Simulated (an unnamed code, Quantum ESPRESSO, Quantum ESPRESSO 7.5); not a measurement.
# 1T-GeClBr, 1 layer in an electric field

Aim: how 1T-GeClBr, 1 layer screens a field along its normal, and what the field does to its bands.

Method: plane-wave DFT, LDA, GBRV ultrasoft pseudopotentials (geometry and cross-check by the unnamed code with PAW datasets; geometry under PBE), in Quantum ESPRESSO 7.5.

## Step 1: Starting point

The cell holds 3 atoms: 1 Br, 1 Ge and 1 Cl. Cell: a = 3.164 Å, b = 3.164 Å, c = 19.684 Å, α = 90.0°, β = 90.0°, γ = 120.0°. It derives from GeClBr. Vacuum lies along c.

This sheet is a model structure: its symmetry is held, and its stability is not tested here.

## Step 2: Relaxation with the unnamed code

A relaxation in the unnamed code fixes the structure of this slab for the runs on it.

Contents of input.yaml:

```yaml
crystal:
  lattice:
    - [3.16364, 0.0, 0.0]
    - [-1.58182, 2.7397926084, 0.0]
    - [0.0, 0.0, 19.6844938982]
  atoms:
    - { symbol: Br, position: [0.6666666667, 0.3333333333, 0.4318119655] }
    - { symbol: Ge, position: [0.0, 0.0, 0.5077323533] }
    - { symbol: Cl, position: [0.3333333333, 0.6666666667, 0.5681880345] }
kpoints:
  mp_grid: { grid: [12, 12, 1] }
hamiltonian:
  xc: pbe
scf:
  occupations: { method: fermi_dirac, width: 0.05 }
  convergence: { dr2_threshold: 1.0e-08 }
efield:
  axis: 3
  dipole_correction: true
  ramp_position: 0.97
  ramp_width: 0.04
relax:
  f_tol: 0.01
  cell: { fix: [c, alpha, beta] }
output:
  write_potential: true
  write_density: true
  volumetric_format: npy
```

The run is started by

```console
$ dft run input.yaml --threads 4 --pin off --max-ram 8192MiB --backend cpu --events-out ev --progress --plain --runs-dir out
```

Numbers of over 12 decimals in the logs are rounded to 6 here.

The log of the run:

```text
Warning: relax.cell: scf.convergence.dr2_threshold = 1e-8 eV is looser than the 3e-10 eV advised for a relaxation that steers and ends on the stress (1e-10 eV for each atom of the cell: 3). What an SCF threshold leaves in a stress goes as its square root, and in the free energy as the threshold itself, and one threshold admits the most on a small cell: [figures from the program's tests cut] Set scf.convergence.dr2_threshold to 3e-10 eV or tighter. The threshold is an SCF's pass mark: one that does not reach it within its budget of iterations ends unconverged, or closes short of it on a stop that the run arms, and scf.convergence.dr2_threshold's page says what that costs each kind of run
Engine: dft, x86_64-unknown-linux-gnu
Pseudopotentials: kind: paw
Pseudopotential: Br, paw, valence charge 7, recommended cutoff 420 eV (normal), Br.paw
Pseudopotential: Ge, paw, valence charge 14, recommended cutoff 420 eV (normal), Ge.paw
Pseudopotential: Cl, paw, valence charge 7, recommended cutoff 420 eV (normal), Cl.paw
Functional definition: PBE
  parameter kappa = 0.804
  parameter beta = 0.066725
  exchange = pbe_x(kappa = kappa, mu = beta*pi^2/3)
  correlation = pbe_c(beta = beta)
Crystal: 3 atoms, lattice volume = 170.620 Å³
Basis set: ecut = 420 eV, 3305 PW (Γ), exchange–correlation on 48×48×270 points (8 copies of the dense FFT grid, shifted against one another)
Bands: 18, of which v1, the nominal top of the filled ones, is band 14 counted from 1 (13 counted from 0)
Symmetry: 6 space group operations
Space group: P3m1 (ITA 156), of the structure as read, at distance tolerance 5.5e-5 Å
k-points: 19 of 144 (time reversal used)
Non-local potential: Br, projectors of the file, l = 0: 2, l = 1: 2, l = 2: 2
Non-local potential: Ge, projectors of the file, l = 0: 2, l = 1: 2, l = 2: 3, l = 3: 1
Non-local potential: Cl, projectors of the file, l = 0: 2, l = 1: 2, l = 2: 2
PAW form: soft (Blöchl's): semilocal exchange-correlation on the pseudo side does not see the compensation charge
PAW one-centre angular grid: Br, 110 points (default); XC on 64 Gauss nodes
PAW one-centre angular grid: Ge, 590 points (default); XC on 64 Gauss nodes
PAW one-centre angular grid: Cl, 110 points (default); XC on 64 Gauss nodes
Initial density: superposition of atomic densities (neutral atoms: chi_scale 0, normalization atom), corrected by the library's trained network
Initial wavefunctions: pseudopotential atomic-orbital guess
Functional: x = pbe(κ = 0.804, μ = 0.219515), c = pbe(β = 0.066725)
SCF iter   1: F=—  HF=-8154.057251 eV  |F-HF|=—  |Δ(HF+E_count)|=         —  Δρ=3.33e-3  dr2=2.07e-2  ethr=1.77e-3  p=0.005 e·Å  D=5.17e-3 V/Å  ΔV_dip=-0.10 eV  dr2_dipole=3.49e-5  V_vac-E_F(+/−)=1.84/1.94 eV  ⟨swp⟩=10.3  Hψ=2442  notcnv=0
efield: sawtooth ramp at fractional position 0.9700 (set: `efield.ramp_position`, or a place that a band, a saddle search or an elastic batch's reference lends), width 0.0400; the density the first Hamiltonian is built on has a dipole p = 0.005 e·Å; the dipole correction subtracts the counter field D = 5.17e-3 V/Å, which shifts the + side's vacuum level by -0.10 eV against the − side's; the planar-averaged density in the ramp window peaks in size at 2.1e-5 e/Å³
preconditioner: auto → none  [insulator: Δε(μ)=1.330 eV  Ē_g=18.710 eV  σ=0.050 eV  W_gap=1.00  n_scr=12 (ndim 8)  ℏωp=15.0 eV  f_vac=0.683  D(μ)=0.00/eV (n_scr^D=0)  ε∞_Penn≈1.6]
SCF iter   2: F=—  HF=-8154.056554 eV  |F-HF|=—  |Δ(HF+E_count)|=   6.97e-4  Δρ=1.91e-3  dr2=1.14e-2  ethr=7.40e-5  p=0.001 e·Å  D=8.70e-4 V/Å  ΔV_dip=-0.02 eV  dr2_dipole=2.14e-3  V_vac-E_F(+/−)=2.12/2.14 eV  ⟨swp⟩=2.9  Hψ=876  notcnv=0
SCF iter   3: F=—  HF=-8154.061883 eV  |F-HF|=—  |Δ(HF+E_count)|=   5.33e-3  Δρ=2.06e-3  dr2=5.34e-2  ethr=4.08e-5  p=0.025 e·Å  D=2.60e-2 V/Å  ΔV_dip=-0.51 eV  dr2_dipole=1.28e-2  V_vac-E_F(+/−)=1.85/2.36 eV  ⟨swp⟩=3.8  Hψ=765  notcnv=0  recentre
SCF iter   4: F=—  HF=-8154.056251 eV  |F-HF|=—  |Δ(HF+E_count)|=   5.63e-3  Δρ=9.07e-4  dr2=3.51e-3  ethr=4.08e-5  p=0.006 e·Å  D=6.16e-3 V/Å  ΔV_dip=-0.12 eV  dr2_dipole=9.31e-4  V_vac-E_F(+/−)=2.04/2.16 eV  ⟨swp⟩=2.7  Hψ=551  notcnv=0
SCF iter   5: F=—  HF=-8154.056712 eV  |F-HF|=—  |Δ(HF+E_count)|=   4.61e-4  Δρ=3.01e-4  dr2=8.81e-5  ethr=1.25e-5  p=0.012 e·Å  D=1.26e-2 V/Å  ΔV_dip=-0.25 eV  dr2_dipole=7.59e-7  V_vac-E_F(+/−)=2.03/2.28 eV  ⟨swp⟩=2.3  Hψ=493  notcnv=0
SCF iter   6: F=—  HF=-8154.056822 eV  |F-HF|=—  |Δ(HF+E_count)|=   1.09e-4  Δρ=7.32e-5  dr2=1.14e-5  ethr=3.15e-7  p=0.013 e·Å  D=1.39e-2 V/Å  ΔV_dip=-0.27 eV  dr2_dipole=2.45e-8  V_vac-E_F(+/−)=2.03/2.31 eV  ⟨swp⟩=2.3  Hψ=655  notcnv=0
SCF iter   7: F=—  HF=-8154.056825 eV  |F-HF|=—  |Δ(HF+E_count)|=   3.61e-6  Δρ=2.31e-5  dr2=2.56e-6  ethr=4.06e-8  p=0.013 e·Å  D=1.40e-2 V/Å  ΔV_dip=-0.27 eV  dr2_dipole=2.17e-7  V_vac-E_F(+/−)=2.03/2.31 eV  ⟨swp⟩=2.6  Hψ=606  notcnv=0
SCF iter   8: F=—  HF=-8154.056802 eV  |F-HF|=—  |Δ(HF+E_count)|=   2.28e-5  Δρ=8.06e-6  dr2=1.75e-7  ethr=9.14e-9  p=0.013 e·Å  D=1.41e-2 V/Å  ΔV_dip=-0.28 eV  dr2_dipole=6.39e-9  V_vac-E_F(+/−)=2.03/2.31 eV  ⟨swp⟩=2.2  Hψ=472  notcnv=0
SCF iter   9: F=-8154.056802 eV  HF=-8154.056802 eV  |F-HF|=1.83e-9  |Δ(HF+E_count)|=   1.53e-8  Δρ=1.62e-6  dr2=4.83e-9  ethr=3.57e-11  p=0.013 e·Å  D=1.42e-2 V/Å  ΔV_dip=-0.28 eV  dr2_dipole=5.52e-10  V_vac-E_F(+/−)=2.03/2.31 eV  ⟨swp⟩=9.7  Hψ=2963  notcnv=0
SCF 1 converged in 9 iterations: F = -8154.056802 eV  dr2 = 4.83e-9
  greatest PAW one-centre occupation: 0.999 electrons in one spin orbital (limit 2), on the Ge atom at site 1 (counted from 0), in its partial waves of l = 2
relax step   1: F+E_penalty+E_count = -8154.05680240 eV  Δ(F+E_penalty+E_count) = +0.000e0 eV  max|allowed force component| = 7.065e0 eV/Å  Δτ_max = 0.0000 Å  P = +20.274 GPa  Ω = 170.620 Å³  fix = [c, alpha, beta]  reactions: c +16.216 GPa  (9 SCF iters, accepted)
Crystal: 3 atoms, lattice volume = 184.534 Å³
Basis set: ecut = 420 eV, 3665 PW (Γ), exchange–correlation on 48×48×270 points (8 copies of the dense FFT grid, shifted against one another)
Initial density: handed on by an earlier stage of this run
Initial wavefunctions: those handed on with the density
iter 1 solved again at ethr=1.06e-3 eV; its pass at ethr=3.10e-3 eV (dr2=2.97e-1 eV) is discarded
SCF iter   1: F=—  HF=-8157.349461 eV  |F-HF|=—  |Δ(HF+E_count)|=         —  Δρ=6.93e-3  dr2=2.97e-1  ethr=1.06e-3  p=0.014 e·Å  D=1.42e-2 V/Å  ΔV_dip=-0.28 eV  dr2_dipole=8.61e-3  V_vac-E_F(+/−)=2.70/2.98 eV  ⟨swp⟩=1.3  Hψ=2400  notcnv=0
[...]
relax step   9: F+E_penalty+E_count = -8159.66671291 eV  Δ(F+E_penalty+E_count) = -4.330e-2 eV  max|allowed force component| = 2.347e-2 eV/Å  Δτ_max = 0.0444 Å  P = +0.300 GPa  Ω = 260.069 Å³  energy of the carried Pulay correction = -3.427e-4 eV  fix = [c, alpha, beta]  reactions: c +0.024 GPa  (7 SCF iters, accepted)
relax step  10: F+E_penalty+E_count = -8159.68332193 eV  Δ(F+E_penalty+E_count) = -1.661e-2 eV  max|allowed force component| = 4.320e-3 eV/Å  Δτ_max = 0.0448 Å  P = +0.027 GPa  Ω = 271.998 Å³  energy of the carried Pulay correction = -9.390e-4 eV  fix = [c, alpha, beta]  reactions: c -0.001 GPa  (7 SCF iters, accepted)
relax step  11: F+E_penalty+E_count = -8159.68345466 eV  Δ(F+E_penalty+E_count) = -1.327e-4 eV  max|allowed force component| = 1.900e-3 eV/Å  Δτ_max = 0.0065 Å  P = +0.005 GPa  Ω = 273.453 Å³  energy of the carried Pulay correction = -1.020e-3 eV  fix = [c, alpha, beta]  reactions: c +0.008 GPa  (6 SCF iters, accepted)
iter 1 solved again at ethr=6.89e-7 eV; its pass at ethr=3.10e-3 eV (dr2=1.93e-4 eV) is discarded
SCF iter   1: F=—  HF=-8159.656077 eV  |F-HF|=—  |Δ(HF+E_count)|=         —  Δρ=6.70e-4  dr2=3.70e-5  ethr=6.89e-7  p=-0.021 e·Å  D=-1.42e-2 V/Å  ΔV_dip=0.28 eV  dr2_dipole=7.36e-8  V_vac-E_F(+/−)=5.64/5.36 eV  ⟨swp⟩=3.2  Hψ=2980  notcnv=0
efield: sawtooth ramp at fractional position 0.9700 (set: `efield.ramp_position`, or a place that a band, a saddle search or an elastic batch's reference lends), width 0.0400; the density the first Hamiltonian is built on has a dipole p = -0.021 e·Å; the dipole correction subtracts the counter field D = -1.42e-2 V/Å, which shifts the + side's vacuum level by +0.28 eV against the − side's; the planar-averaged density in the ramp window peaks in size at 8.3e-6 e/Å³
preconditioner: auto → Resta (q_TF=auto, 1.866 Å⁻¹)  ε∞=1.9  [insulator: Δε(μ)=2.530 eV  Ē_g=10.000 eV  σ=0.050 eV  W_gap=1.00  n_scr=28 (ndim 8)  ℏωp=9.5 eV  f_vac=0.674  D(μ)=0.00/eV (n_scr^D=0)  ε∞_Penn≈1.9  vacuum switching on, ρ_ref=7.3e-3 e/Å³]
SCF iter   2: F=—  HF=-8159.675371 eV  |F-HF|=—  |Δ(HF+E_count)|=   1.93e-2  Δρ=3.36e-4  dr2=1.20e-5  ethr=1.32e-7  p=-0.021 e·Å  D=-1.41e-2 V/Å  ΔV_dip=0.28 eV  dr2_dipole=2.34e-7  V_vac-E_F(+/−)=5.64/5.36 eV  ⟨swp⟩=2.3  Hψ=594  notcnv=0
SCF iter   3: F=—  HF=-8159.682100 eV  |F-HF|=—  |Δ(HF+E_count)|=   6.73e-3  Δρ=1.43e-4  dr2=3.17e-6  ethr=4.29e-8  p=-0.022 e·Å  D=-1.43e-2 V/Å  ΔV_dip=0.28 eV  dr2_dipole=3.54e-7  V_vac-E_F(+/−)=5.64/5.36 eV  ⟨swp⟩=2.1  Hψ=549  notcnv=0
SCF iter   4: F=—  HF=-8159.684033 eV  |F-HF|=—  |Δ(HF+E_count)|=   1.93e-3  Δρ=3.11e-5  dr2=4.62e-6  ethr=1.13e-8  p=-0.021 e·Å  D=-1.40e-2 V/Å  ΔV_dip=0.28 eV  dr2_dipole=9.92e-7  V_vac-E_F(+/−)=5.64/5.36 eV  ⟨swp⟩=2.4  Hψ=549  notcnv=0
SCF iter   5: F=—  HF=-8159.684118 eV  |F-HF|=—  |Δ(HF+E_count)|=   8.51e-5  Δρ=1.03e-5  dr2=1.61e-7  ethr=1.13e-8  p=-0.021 e·Å  D=-1.42e-2 V/Å  ΔV_dip=0.28 eV  dr2_dipole=2.18e-8  V_vac-E_F(+/−)=5.64/5.36 eV  ⟨swp⟩=1.7  Hψ=402  notcnv=0
SCF iter   6: F=—  HF=-8159.684139 eV  |F-HF|=—  |Δ(HF+E_count)|=   2.07e-5  Δρ=1.86e-6  dr2=1.19e-8  ethr=5.74e-10  p=-0.021 e·Å  D=-1.42e-2 V/Å  ΔV_dip=0.28 eV  dr2_dipole=1.51e-10  V_vac-E_F(+/−)=5.64/5.36 eV  ⟨swp⟩=2.1  Hψ=461  notcnv=0
SCF iter   7: F=-8159.684140 eV  HF=-8159.684140 eV  |F-HF|=1.23e-8  |Δ(HF+E_count)|=   9.62e-7  Δρ=6.26e-7  dr2=2.55e-9  ethr=3.57e-11  p=-0.021 e·Å  D=-1.42e-2 V/Å  ΔV_dip=0.28 eV  dr2_dipole=9.77e-12  V_vac-E_F(+/−)=5.64/5.36 eV  ⟨swp⟩=11.9  Hψ=2553  notcnv=0
SCF 12 converged in 7 iterations: F = -8159.684140 eV  dr2 = 2.55e-9
relax step  12: F+E_penalty+E_count = -8159.68413962 eV  Δ(F+E_penalty+E_count) = -6.850e-4 eV  max|allowed force component| = 1.821e-3 eV/Å  Δτ_max = 0.0000 Å  P = +0.003 GPa  Ω = 273.453 Å³  fix = [c, alpha, beta]  reactions: c +0.003 GPa  stress off target by 2.71e-3 GPa on what of the cell is left free  SCF on the basis re-selected at this cell (its energy is not comparable with the rows above)  (7 SCF iters)
basis re-selected at this cell: Δ(F+E_penalty+E_count) = -6.850e-4 eV, ΔP = -0.002 GPa vs the last step (what re-selecting the basis moved, of the pressure what is left beyond the Pulay correction that the steps carried, after the strain that the cell walked since its last selection, with what the two solves' SCF thresholds leave and, on support functions, any second-order correction that the steps lacked; it is no m [...]
WARN: The input density's exchange-correlation potential varies sharply where the density is thin. Do not read a vacuum level from v_tot or v_xc, or from such a field of the output density. On a cell that repeats whose density bears no net charge and no dipole along the vacuum's axis use v_es (v_loc + v_h of the components); under efield.dipole_correction with no amplitude use v_es + v_field, which holds any external [...]
SCF converged after 7 iterations
Free energy (F): -8159.684140 eV
Harris-Foulkes:  -8159.684140 eV  (|F-HF|=1.23e-8)
Internal energy: -8159.684140 eV  (E = F + TS)
E sigma→0 (E₀):  -8159.684140 eV
Fermi energy:    -2.461172 eV
Dipole field:    D = -0.014194 V/Å  (p = -0.021450 e·Å, saw-weighted, corrected)
Work function:   Φ+ = 5.6389 eV   Φ− = 5.3595 eV
Levels:          The Fermi level and band energies are counted from a zero that moves with the ramp; work functions are not
--- Per-component energies (eV) ---
  E_band       = -436.691870
  E_kinetic    = 400.390186
  E_local      = -13453.580235  (includes V_loc(G=0)·N_el)
  E_nonlocal   = 510.070021
  E_hartree    = 6349.979311
  E_xc         = -445.306488
  E_vxc        = -287.271560  (∫ρ·V_xc dr)
  E_paw        = -4917.647191  (= ΣΔE_a)
  E_vpaw       = -306.362625  (= ΣTr[D̂ρ^β])
  E_aug_tail   = 0.000371  (compensation charges beyond the density's cutoff)
  E_efield     = 0.000152  (sawtooth field / dipole correction)
  E_vefield    = 0.105974  (∫n·V_field dr)
  E_ewald      = 3396.409733
  E_smearing   = -0.000000  (= −TS)
  E_closure    = 0.000000  (closes the sum)
  Σ components = -8159.684140   (vs F -8159.684140, Δ=0.00e0)
--- Forces (eV/Å), atoms counted from 1 ---
  atom   1  Br    -0.00000000     0.00000000    -0.00182235
  atom   2  Ge    -0.00000000     0.00000000     0.00073487
  atom   3  Cl     0.00000000    -0.00000000     0.00108293
  max |Σ_I F_I| component: 4.55e-6 eV/Å
--- Stress (GPa, compression-positive) ---
        0.002709       0.000000       0.000000
        0.000000       0.002709       0.000000
        0.000000       0.000000       0.002731
  P = ⅓ Tr σ = 0.0027 GPa (0.027 kbar)
--- Band table (eV; the first three rows and the last of 19) ---
  k-point 0: bands = [... 10 lower, -5.3555, -4.8765, -4.8765, -4.3577, -1.2784, 0.0173, 0.0173, 2.4356]
  k-point 1: bands = [... 10 lower, -5.3448, -5.1407, -4.8899, -4.1365, -1.0488, -0.0422, 0.0928, 2.5473]
  k-point 2: bands = [... 10 lower, -5.5925, -5.3039, -4.9333, -3.9091, -0.6849, 0.0646, 0.2823, 2.7984]
  k-point 18: bands = [... 10 lower, -6.7397, -5.3940, -5.2715, -3.8063, 0.5558, 0.7493, 1.0621, 4.7337]
--- Relaxed structure (10 steps of the walk, 10 accepted, 2 SCFs on fresh bases) ---
  F+E_penalty+E_count = -8159.68413962 eV   max|allowed force component| = 1.821e-3 eV/Å   (the final SCF, on the basis selected at the relaxed cell)
  cell:  # Å, volume = 273.4532 Å³
    - [4.005106, 0, 0]
    - [-2.002553, 3.468524, 0]
    - [0, 0, 19.6844938982]
  atoms:
    - { symbol: Br, position: [0.666667, 0.333333, 0.422738] }
    - { symbol: Ge, position: [-1.908602957579681e-19, -3.8172059151594415e-19, 0.506297] }
    - { symbol: Cl, position: [0.333333, 0.666667, 0.578698] }
```

Wall time 17 s (4 threads of Intel Xeon Platinum 8375C at 2.90GHz (Ice Lake), shared host); peak memory 0.63 GiB.

Step by step:

```
step  energy less that of the first step (eV)  largest force component (eV/Å)  pressure (GPa)  volume (Å³)
   1                                   0.0000                          7.0647           20.27       170.62
   2                                  -3.2389                          4.0035           10.65       184.53
   3                                  -4.7911                          1.1851            4.45       202.21
   4                                  -5.2623                          0.3716            2.01       221.12
   5                                  -5.4458                          0.0847            0.53       240.28
   6                                  -5.4644                          0.0169           -0.07       249.55
   7                                  -5.4645                          0.0070           -0.05       248.99
  8*                                  -5.5666                          0.0059            0.57       248.99
   9                                  -5.6099                          0.0235            0.30       260.07
  10                                  -5.6265                          0.0043            0.03       272.00
  11                                  -5.6267                          0.0019            0.01       273.45
 12*                                  -5.6273                          0.0018            0.00       273.45
```

Relaxation steps marked * repeat the geometry before them on a plane-wave basis chosen anew for their cell, so energy and pressure can jump there.

```csv
cell as run,before,after,change
a (Å),3.164,4.005,+26.6 %
b (Å),3.164,4.005,+26.6 %
```

The atoms that moved most (Å, along periodic axes as changes of fractional coordinates times the final cell, across vacuum about the mean position):

```
atom     dx     dy      dz  length
 Cl3  0.000  0.000   0.207   0.207
 Br1  0.000  0.000  -0.179   0.179
 Ge2  0.000  0.000  -0.028   0.028
```

The relaxed structure:

```xyz
3
Lattice="4.0051 0.0000 0.0000 -2.0026 3.4685 0.0000 0.0000 0.0000 19.6845" Properties=species:S:1:pos:R:3
Br    2.0026    1.1562    8.3214
Ge    0.0000    0.0000    9.9662
Cl    0.0000    2.3123   11.3914
```

Read from the output:

- free energy: -8159.6841 eV
- Fermi energy: -2.461 eV
- gap by band count: 2.528 eV
- symmetry operations: 6
- dipole along the normal: -0.02145 e·Å
- vacuum level at the upper face over a Fermi level inside the gap: 5.639 eV
- vacuum level at the lower face over a Fermi level inside the gap: 5.360 eV

(Continued in part 2 of 6.)

[Logs are printed without paths, hosts, clocks, repeated set-up lines and the standing remarks that a program may print on its own settings, such as how far it seeks lower states.]

[Hosts, paths, dates, database ids (printed as entryN), source tags and the programs' standing remarks are cut or masked in the printed files.]

[Maps of the electrostatic potential energy from the unnamed code leave out the sawtooth potential of an applied field or a dipole correction, so their vacuum need not be flat; planar profiles and work functions include it.]
